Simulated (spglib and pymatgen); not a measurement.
# Ni(RhS₂)₂ structure problem

Space group Fd-3m, origin choice 1 (No. 227); a = 9.7356 Å, b = 9.7356 Å, c = 9.7356 Å, α = 90.00°, β = 90.00°, γ = 90.00°

```csv
atom,site,symmetry,x,y,z
Ni,8a,-43m,0.0000,0.0000,0.0000
Rh,16d,.-3m,0.6250,0.6250,0.6250
S,32e,.3m,0.3803,0.3803,0.3803
```

Task: List the spots of the zero-order Laue zone for the beam along [101].

Result: one of each Friedel pair, out to 0.53 1/Å (kinematic intensities, thin crystal, no double diffraction; above 0.5 % of the strongest):

```
hkl      g (1/Å)  d (Å)  I (%)
-------  -------  -----  -----
1 1 -1     0.178  5.621    7.1
1 -1 -1    0.178  5.621    7.1
2 0 -2     0.291  3.442    5.9
1 3 -1     0.341  2.935     21
1 -3 -1    0.341  2.935     21
2 2 -2     0.356  2.810    0.5
2 -2 -2    0.356  2.810    0.5
040        0.411  2.434    100
3 1 -3     0.448  2.233    0.9
3 -1 -3    0.448  2.233    0.9
2 4 -2     0.503  1.987    2.4
2 -4 -2    0.503  1.987    2.4
3 3 -3     0.534  1.874    7.1
3 -3 -3    0.534  1.874    7.1
1 5 -1     0.534  1.874     15
1 -5 -1    0.534  1.874     15
```

The structure is the DFT-relaxed one (GGA, GGA+U or r2SCAN) of Materials Project entry mp-1104381. (spglib and pymatgen; tolerance 0.01 Å.)
